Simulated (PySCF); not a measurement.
Gas-phase reaction: 2 BH₂Cl → 2 B + 2 HCl + H₂

Computed with PySCF and rigid-rotor harmonic-oscillator thermochemistry at 1 bar. † marks an energy on the PBE0/def2-TZVP geometry and frequencies; other levels use their own. MP2 freezes the core. Open shells (unrestricted): B (multiplicity 2); the rest are closed-shell singlets. Spin-orbit splitting is ignored; it lowers the true energy and changes the entropy of B. BH₂Cl: computed as isolated molecules; such fragments, hydroxides, amides, oligomers or adducts are transient or little studied in the gas. MP2 isn't extrapolated to the basis-set limit.

PBE0/def2-TZVP gives ΔH°(298 K) = 1167 kJ.

Problem. What do MP2/def2-SVP†, MP2/def2-TZVPP†, PBE0/def2-QZVP† give?

Solution. MP2/def2-SVP†: 1171 kJ; MP2/def2-TZVPP†: 1147 kJ; PBE0/def2-QZVP†: 1160 kJ. For scale, ΔH°(298 K) is 1167 kJ at this level, 1149 kJ at ωB97M-V/def2-TZVP†, and runs from 985 to 1699 kJ over the 20 levels computed († marks an energy on the PBE0/def2-TZVP geometry).
